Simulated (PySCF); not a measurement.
Gas-phase reaction: 3 Si(CH3)4 ⇌ 3 ethylsilane + 2 C3H6 (propylene)

Method: PySCF energies plus ideal-gas RRHO corrections (1 bar). † marks an energy on the PBE0/def2-TZVP geometry and frequencies; other levels use their own. CCSD(T) freezes the core. 6-31G* has spherical d functions here. All species are closed-shell singlets. B3LYP is the form with VWN-RPA correlation. CCSD(T) isn't extrapolated to the basis-set limit. The harmonic model lacks anharmonicity and excited electronic states, which grow with temperature; levels with a mode under 35 cm⁻¹ are left out. Internal rotation in Si(CH3)4, ethylsilane, C3H6 (propylene) is treated as a harmonic vibration of one conformer, which makes the entropy rough.

ΔH° and ΔS° at 298 K: B3LYP/def2-TZVP† 503 kJ, 353 J/K; BLYP/def2-TZVP† 468 kJ, 353 J/K; CCSD(T)/def2-SVP† 466 kJ, 353 J/K; HF/6-31G* 459 kJ, 357 J/K; M06-2X/def2-TZVP† 582 kJ, 353 J/K; PBE0/def2-SVP† 541 kJ, 353 J/K.

Question: With the heat capacities included, give log10 K (1 bar) at 800, 1200, 1600, 2000, 2500 K from B3LYP/def2-TZVP†, BLYP/def2-TZVP†, CCSD(T)/def2-SVP†, HF/6-31G*, M06-2X/def2-TZVP†, PBE0/def2-SVP†.

Answer: 
```tsv
T (K)	B3LYP/def2-TZVP†	BLYP/def2-TZVP†	CCSD(T)/def2-SVP†	HF/6-31G*	M06-2X/def2-TZVP†	PBE0/def2-SVP†
800	-15.4	-13.1	-13.0	-12.3	-20.5	-17.8
1200	-5.0	-3.5	-3.4	-2.9	-8.5	-6.7
1600	0.1	1.2	1.3	1.7	-2.5	-1.2
2000	3.0	4.0	4.0	4.4	1.0	2.1
2500	5.4	6.1	6.1	6.5	3.7	4.6
```
